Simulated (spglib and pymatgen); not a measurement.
PrNdCo10: orthorhombic, a = 3.9826 Å, b = 5.0232 Å, c = 8.7149 Å, α = 90.00°, β = 90.00°, γ = 90.00°.

Compute d for (320) and (1 0 -1) and their interplanar angle.

d(320) = 1.174 Å, d(1 0 -1) = 3.622 Å, angle between normals 36.5°; both lie in the zone [-2 3 -2].

Compute d for (0 -1 2) and (120) and their interplanar angle.

d(0 -1 2) = 3.292 Å, d(120) = 2.124 Å, angle between normals 123.7°; both lie in the zone [-4 2 1].

Compute d for (232) and (3 0 -2) and their interplanar angle.

d(232) = 1.229 Å, d(3 0 -2) = 1.270 Å, angle between normals 59.4°; both lie in the zone [-6 10 -9].

Structure: Materials Project mp-1219752, relaxed with DFT. By spglib and pymatgen, symprec 0.01 Å.
